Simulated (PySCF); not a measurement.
Gas-phase reaction: Ga₂H₆ + 3 C₂H₄ ⇌ 2 Ga(CH₃)₃

Computed with PySCF and rigid-rotor harmonic-oscillator thermochemistry at 1 bar. † marks an energy on the PBE0/def2-TZVP geometry and frequencies; other levels use their own. CCSD(T) freezes the core. 6-31G* has spherical d functions here. All species are closed-shell singlets. B3LYP is the form with VWN-RPA correlation. Ga: all electrons, no relativistic terms. Methyl groups turn as free rotors in Ga(CH₃)₃. Ga₂H₆: computed as isolated molecules; such fragments, hydroxides, amides, oligomers or adducts are transient or little studied in the gas. CCSD(T) isn't extrapolated to the basis-set limit. The harmonic model lacks anharmonicity and excited electronic states, which grow with temperature; levels with a mode under 35 cm⁻¹ are left out.

ΔH° and ΔS° at 298 K: B3LYP/6-31G* -357 kJ, -244 J/K; BLYP/def2-TZVP† -298 kJ, -241 J/K; CCSD(T)/def2-SVP† -324 kJ, -241 J/K; M06-2X/def2-TZVP† -395 kJ, -241 J/K; PBE/def2-TZVP† -364 kJ, -241 J/K; PBE0/def2-QZVP† -388 kJ, -241 J/K.

**Question.** With the heat capacities included, give log10 K (1 bar) at 500, 800, 1000, 2000, 2500 K from B3LYP/6-31G*, BLYP/def2-TZVP†, CCSD(T)/def2-SVP†, M06-2X/def2-TZVP†, PBE/def2-TZVP†, PBE0/def2-QZVP†.

**Answer.** 
| T (K) | B3LYP/6-31G* | BLYP/def2-TZVP† | CCSD(T)/def2-SVP† | M06-2X/def2-TZVP† | PBE/def2-TZVP† | PBE0/def2-QZVP† |
|---|---|---|---|---|---|---|
| 500 | 24.6 | 18.5 | 21.3 | 28.7 | 25.4 | 28.0 |
| 800 | 10.6 | 6.9 | 8.7 | 13.3 | 11.3 | 12.9 |
| 1000 | 5.9 | 3.1 | 4.4 | 8.1 | 6.5 | 7.8 |
| 2000 | -3.6 | -4.7 | -4.1 | -2.2 | -3.0 | -2.4 |
| 2500 | -5.5 | -6.3 | -5.8 | -4.3 | -4.9 | -4.4 |
